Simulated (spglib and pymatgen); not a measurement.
## Y(AgCl₂)₃: a form to analyse

Input:

```xyz
10
Lattice="3.4421 1.9873 6.1525 -3.4421 1.9873 6.1525 0.0000 -3.9746 6.1525" Properties=species:S:1:pos:R:3 pbc="T T T"
Y      3.4421     1.9873     6.1525
Ag     0.0000     0.0000    14.8147
Ag     0.0000     0.0000     3.6428
Ag     0.0000     0.0000     9.2287
Cl     2.2902    -0.1940    10.7366
Cl    -2.2902     0.1940     7.7209
Cl    -0.9771     2.0804    10.7366
Cl     0.9771    -2.0804     7.7209
Cl    -1.3131    -1.8864    10.7366
Cl     1.3131     1.8864     7.7209
```

### Question
Determine the space group and list the independent atoms.

### Answer
Trigonal, point group -3, Pearson symbol hR10; the primitive cell holds 10 atoms. Sites, in one of the equivalent choices of origin:

Space group R-3, hexagonal axes (No. 148); a = b = 6.8843 Å, c = 18.4575 Å, α = β = 90.00°, γ = 120.00°

```csv
atom,site,symmetry,x,y,z
Y,3a,-3.,0.0000,0.0000,0.0000
Ag,6c,3.,0.0000,0.0000,0.1974
Ag,3b,-3.,0.0000,0.0000,0.5000
Cl,18f,1,0.0169,0.3177,0.0850
```

Coordinates from mp-35906 of the Materials Project (computed, not measured). Worked out with spglib and pymatgen to 0.01 Å.
